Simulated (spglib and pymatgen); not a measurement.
Space group R-3m, hexagonal axes (No. 166); a = b = 3.621 Å, c = 19.577 Å, α = β = 90.00°, γ = 120.00°

```csv
atom,site,symmetry,x,y,z
Li,6c,3m,0.0000,0.0000,0.0975
Li,6c,3m,0.0000,0.0000,0.3445
N,3a,-3m,0.0000,0.0000,0.0000
Cl,3b,-3m,0.0000,0.0000,0.5000
```

### Question
Expand the sites to the full conventional cell.

### Answer
18 atoms, in fractional coordinates:

```json
[
 {"atom": "Li", "x": "0.0000", "y": "0.0000", "z": "0.0975"},
 {"atom": "Li", "x": "0.0000", "y": "0.0000", "z": "0.9025"},
 {"atom": "Li", "x": "0.3333", "y": "0.6667", "z": "0.5692"},
 {"atom": "Li", "x": "0.3333", "y": "0.6667", "z": "0.7642"},
 {"atom": "Li", "x": "0.6667", "y": "0.3333", "z": "0.2358"},
 {"atom": "Li", "x": "0.6667", "y": "0.3333", "z": "0.4308"},
 {"atom": "Li", "x": "0.0000", "y": "0.0000", "z": "0.3445"},
 {"atom": "Li", "x": "0.0000", "y": "0.0000", "z": "0.6555"},
 {"atom": "Li", "x": "0.3333", "y": "0.6667", "z": "0.0112"},
 {"atom": "Li", "x": "0.3333", "y": "0.6667", "z": "0.3222"},
 {"atom": "Li", "x": "0.6667", "y": "0.3333", "z": "0.6778"},
 {"atom": "Li", "x": "0.6667", "y": "0.3333", "z": "0.9888"},
 {"atom": "N", "x": "0.0000", "y": "0.0000", "z": "0.0000"},
 {"atom": "N", "x": "0.3333", "y": "0.6667", "z": "0.6667"},
 {"atom": "N", "x": "0.6667", "y": "0.3333", "z": "0.3333"},
 {"atom": "Cl", "x": "0.0000", "y": "0.0000", "z": "0.5000"},
 {"atom": "Cl", "x": "0.3333", "y": "0.6667", "z": "0.1667"},
 {"atom": "Cl", "x": "0.6667", "y": "0.3333", "z": "0.8333"}
]
```

Structure: Materials Project mp-29149, relaxed with DFT. Analysis: spglib and pymatgen, 0.01 Å.
